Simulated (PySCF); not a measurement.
The group X on SiH2(OH)-X is varied. Isolated molecules, 0 K electronic values unless said otherwise. One relaxed conformer stands for each flexible species; it need not be the lowest. Strings in code marks are SMILES.

The HOMO–LUMO gap from two functionals at the same geometries (PBE0-D4/def2-TZVP), both in PySCF: PBE-D3(BJ)/def2-TZVP and B3LYP-D3(BJ)/def2-TZVP. B3LYP has the VWN-RPA correlation part, as in Gaussian. 

| species | PBE-D3(BJ)/def2-TZVP (eV) | B3LYP-D3(BJ)/def2-TZVP (eV) |
|---|---|---|
| X = H (`[SiH3]O`) | 6.38 | 8.27 |
| X = chloro (`O[SiH2]Cl` (H–O–Si–Cl torsion 61°)) | 6.77 | 8.54 |
| X = selanyl (`O[SiH2][SeH]` (H–O–Si–Se torsion 47°, O–Si–Se–H torsion -98°)) | 5.12 | 6.61 |
| X = thioformyl (`S=C[SiH2]O` (H–O–Si–C torsion 0°, O–Si–C–S torsion 0°)) | 1.76 | 3.48 |

Over these rows, drawn at random from the members with no instability flagged (it was tested for open shells, ions and some series alone), PBE minus B3LYP-D3(BJ): mean -1.72 eV, from -1.90 eV to -1.50 eV.
